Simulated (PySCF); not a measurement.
disilene (H4Si2), SMILES [SiH2]=[SiH2]. Heavy atoms are numbered as in [SiH2:1]=[SiH2:2]. Hydrogens are named by the atom that carries them.

The structure is a stationary point at B3LYP-D3(BJ)/def2-TZVP.

These are PBE/pcSseg-2 (PySCF) values and carry that method's errors.

GIAO shieldings, no solvent; atoms alike by connectivity are averaged. δ = σ(ref) − σ: ²⁹Si against TMS (σ = 324.1 ppm); ¹H against TMS (σ = 31.47 ppm), references at their B3LYP-D3(BJ)/def2-TZVP geometries, non-relativistic.

```json
[
 {"nucleus": "²⁹Si", "atoms": "Si1 (SiH2)", "count": "2", "δ (ppm)": "85.3"},
 {"nucleus": "¹H", "atoms": "H on Si1", "count": "4", "δ (ppm)": "5.76"}
]
```
